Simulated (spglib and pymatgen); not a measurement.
YbMgPb: one structure

```yaml
crystal:
  lattice:
    - [8.49026, 0.00000, 0.00000]
    - [-4.24513, 7.35278, 0.00000]
    - [0.00000, 0.00000, 4.05715]
  atoms:
    - { symbol: Yb, position: [0.00000, 0.38064, 0.50000] }
    - { symbol: Yb, position: [0.38064, 0.00000, 0.50000] }
    - { symbol: Yb, position: [0.61936, 0.61936, 0.50000] }
    - { symbol: Mg, position: [0.33333, 0.66667, 0.00000] }
    - { symbol: Mg, position: [0.66667, 0.33333, 0.00000] }
    - { symbol: Mg, position: [0.00000, 0.00000, 0.50000] }
    - { symbol: Pb, position: [0.00000, 0.71306, 0.00000] }
    - { symbol: Pb, position: [0.71306, 0.00000, 0.00000] }
    - { symbol: Pb, position: [0.28694, 0.28694, 0.00000] }
```

Task: Write the same structure as an XYZ file.

Result: 
```xyz
9
Lattice="8.4903 0.0000 0.0000 -4.2451 7.3528 0.0000 0.0000 0.0000 4.0572" Properties=species:S:1:pos:R:3 pbc="T T T"
Yb    -1.6159     2.7988     2.0286
Yb     3.2317     0.0000     2.0286
Yb     2.6293     4.5540     2.0286
Mg     0.0000     4.9019     0.0000
Mg     4.2451     2.4509     0.0000
Mg     0.0000     0.0000     2.0286
Pb    -3.0270     5.2430     0.0000
Pb     6.0541     0.0000     0.0000
Pb     1.2181     2.1098     0.0000
```

Structure: Materials Project mp-1079319, relaxed with DFT. Worked out with spglib and pymatgen to 0.01 Å.
